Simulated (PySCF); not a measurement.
Gas-phase reaction: 5 SnH4 + 2 C2H2 (acetylene) + 2 Cl2 → Sn(CH3)4 + 4 SnH3Cl

Computed with PySCF (xtb for GFN2) and rigid-rotor harmonic-oscillator thermochemistry at 1 bar. † marks an energy on the PBE0/def2-TZVP geometry and frequencies; other levels use their own. CCSD(T) freezes the core. All species are closed-shell singlets. B3LYP is the form with VWN-RPA correlation. Sn: scalar-relativistic def2 core potential, no spin-orbit coupling. SnH3Cl: computed as isolated molecules; such fragments, hydroxides, amides, oligomers or adducts are transient or little studied in the gas. CCSD(T) isn't extrapolated to the basis-set limit.

```tsv
level	ΔH°(298 K), kJ
B3LYP/def2-TZVP†	[?]
CCSD(T)/def2-SVP†	-1264
GFN2-xTB	-898
PBE/def2-TZVP†	-1265
ωB97M-V/def2-TZVP†	[?]
```

Q: What belongs in the gaps?

A: 
- B3LYP/def2-TZVP†, ΔH°(298 K), kJ: -1226
- ωB97M-V/def2-TZVP†, ΔH°(298 K), kJ: -1296
